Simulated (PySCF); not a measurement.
Gas-phase reaction: 2 BCl3 + H2 → 2 BH + 3 Cl2

Energies from PySCF (xtb for GFN2), thermal terms from the rigid-rotor harmonic-oscillator model, ideal gas at 1 bar. The comparison is the NASA 1993 polynomial table, which mixes measured and estimated data. † marks an energy on the PBE0/def2-TZVP geometry and frequencies; other levels use their own. CCSD(T) freezes the core. 6-31G* has spherical d functions here. All species are closed-shell singlets. B3LYP is the form with VWN-RPA correlation. CCSD(T) isn't extrapolated to the basis-set limit; its ΔH°(298 K) is 1798.5 kJ in def2-SVP and 1691.1 kJ in def2-TZVPP. The harmonic model lacks anharmonicity and excited electronic states, which grow with temperature; levels with a mode under 35 cm⁻¹ are left out. The table's entry may be an old estimate for BH (not checked at source).

ΔH° and ΔS° at 298 K: table 1691 kJ, 302 J/K; B3LYP/6-31G* 1755 kJ, 305 J/K; BLYP/def2-TZVP† 1641 kJ, 302 J/K; CCSD(T)/def2-SVP† 1799 kJ, 302 J/K; CCSD(T)/def2-TZVPP† 1691 kJ, 302 J/K; GFN2-xTB 1448 kJ, 292 J/K.

With the heat capacities included, give log10 K at 500, 600, 1600, 2000, 2500 K for each.


```json
[
 {"T (K)": "500", "table": "-160.9", "B3LYP/6-31G*": "-167.4", "BLYP/def2-TZVP†": "-155.6", "CCSD(T)/def2-SVP†": "-172.1", "CCSD(T)/def2-TZVPP†": "-160.9", "GFN2-xTB": "-136.1"},
 {"T (K)": "600", "table": "-131.5", "B3LYP/6-31G*": "-136.8", "BLYP/def2-TZVP†": "-127.1", "CCSD(T)/def2-SVP†": "-140.8", "CCSD(T)/def2-TZVPP†": "-131.5", "GFN2-xTB": "-110.9"},
 {"T (K)": "1600", "table": "-39.7", "B3LYP/6-31G*": "-41.6", "BLYP/def2-TZVP†": "-38.1", "CCSD(T)/def2-SVP†": "-43.2", "CCSD(T)/def2-TZVPP†": "-39.7", "GFN2-xTB": "-32.6"},
 {"T (K)": "2000", "table": "-28.7", "B3LYP/6-31G*": "-30.3", "BLYP/def2-TZVP†": "-27.5", "CCSD(T)/def2-SVP†": "-31.6", "CCSD(T)/def2-TZVPP†": "-28.8", "GFN2-xTB": "-23.3"},
 {"T (K)": "2500", "table": "-20.0", "B3LYP/6-31G*": "-21.2", "BLYP/def2-TZVP†": "-19.1", "CCSD(T)/def2-SVP†": "-22.3", "CCSD(T)/def2-TZVPP†": "-20.1", "GFN2-xTB": "-15.9"}
]
```
Ten kJ in ΔG° is worth 1.04 decades in K at 500 K and 0.21 at 2500 K. Holding ΔH° and ΔS° at their 298 K values would give -19.6 (table), -20.7 (B3LYP/6-31G*), -18.5 (BLYP/def2-TZVP†) at 2500 K.
